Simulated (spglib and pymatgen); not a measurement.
```cif
data_La2Os8Sb24
_chemical_formula_sum 'La2 Sb24 Os8'
_space_group_name_H-M_alt 'Im-3'
_space_group_IT_number 204
_space_group_name_Hall '-I 2 2 3'
_cell_length_a 9.36621
_cell_length_b 9.36621
_cell_length_c 9.36621
_cell_angle_alpha 90.000
_cell_angle_beta 90.000
_cell_angle_gamma 90.000
loop_
_atom_site_label
_atom_site_type_symbol
_atom_site_symmetry_multiplicity
_atom_site_Wyckoff_symbol
_atom_site_fract_x
_atom_site_fract_y
_atom_site_fract_z
_atom_site_occupancy
La1 La 2 a 0.00000 0.00000 0.00000 1
Sb1 Sb 24 g 0.00000 0.15736 0.34039 1
Os1 Os 8 c 0.25000 0.25000 0.25000 1
```

**Question.** Compute the powder pattern for Mo Kα radiation (λ = 0.71073 Å).

**Answer.** Simulated powder pattern, Mo Kα, λ = 0.71073 Å (kinematic, ideal powder, no thermal factors, no anomalous dispersion; the 30 strongest lines at most, above 1 %, up to 2θ = 45°):

```
2θ (°)  d (Å)  I/Imax (%)          hkl
------  -----  ----------  -----------
8.70    4.683          29        (200)
12.32   3.311          30        (220)
13.78   2.962         100  (310)+(301)
15.10   2.704         5.4        (222)
16.32   2.503          46  (321)+(312)
17.46   2.342          10        (400)
19.54   2.094          59  (402)+(420)
20.50   1.997         5.3        (332)
21.42   1.912          69        (422)
22.31   1.837          32  (413)+(510)
25.56   1.606          15  (503)+(433)
26.32   1.561         4.2  (600)+(442)
27.05   1.519         5.6  (532)+(523)
27.77   1.481          20  (620)+(602)
29.15   1.412          16        (622)
29.82   1.381          21  (631)+(613)
30.48   1.352          13        (444)
31.12   1.325         6.6  (534)+(543)
31.76   1.299         9.2  (604)+(640)
32.99   1.252         7.7  (642)+(624)
33.59   1.230          11  (703)+(730)
34.76   1.190         8.1  (732)+(651)
35.34   1.171         4.1        (800)
36.46   1.136          17  (644)+(820)
37.02   1.119         6.6  (635)+(653)
37.56   1.104          29  (660)+(822)
38.10   1.089          12  (734)+(813)
40.19   1.034         4.3  (910)+(833)
43.17   0.966         9.4  (763)+(923)
43.65   0.956         7.1        (844)
```

Coordinates from mp-1106066 of the Materials Project (computed, not measured). Worked out with spglib and pymatgen to 0.01 Å.
